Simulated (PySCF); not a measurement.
Gas-phase reaction: AlCH₃ + 3 CH₃ + CCl → Al(CH₃)₂Cl + C₃H₆ (propylene)

Computed with PySCF and rigid-rotor harmonic-oscillator thermochemistry at 1 bar. † marks an energy on the PBE0/def2-TZVP geometry and frequencies; other levels use their own. CCSD(T) freezes the core. 6-31G* has spherical d functions here. Open shells (unrestricted): CH₃ (multiplicity 2), CCl (multiplicity 2); the rest are closed-shell singlets. Spin-orbit splitting is ignored; it lowers the true energy and changes the entropy of CCl. AlCH₃, Al(CH₃)₂Cl: computed as isolated molecules; such fragments, hydroxides, amides, oligomers or adducts are transient or little studied in the gas. CCSD(T) isn't extrapolated to the basis-set limit.

| level | ΔH°(298 K), kJ |
|---|---|
| CCSD(T)/def2-SVP† | -1254 |
| CCSD(T)/def2-TZVPP† | -1256 |
| HF/6-31G* | … |
| PBE/def2-SVP | … |
| PBE0/def2-TZVP | -1267 |
| r2SCAN/def2-TZVP† | … |
| LDA/def2-TZVP† | -1456 |
| ωB97M-V/def2-TZVP† | -1288 |
| ωB97X-V/def2-TZVP† | … |

**Question.** Some entries are withheld; supply them.

**Answer.** 
- HF/6-31G*, ΔH°(298 K), kJ: -1006
- PBE/def2-SVP, ΔH°(298 K), kJ: -1308
- r2SCAN/def2-TZVP†, ΔH°(298 K), kJ: -1244
- ωB97X-V/def2-TZVP†, ΔH°(298 K), kJ: -1297
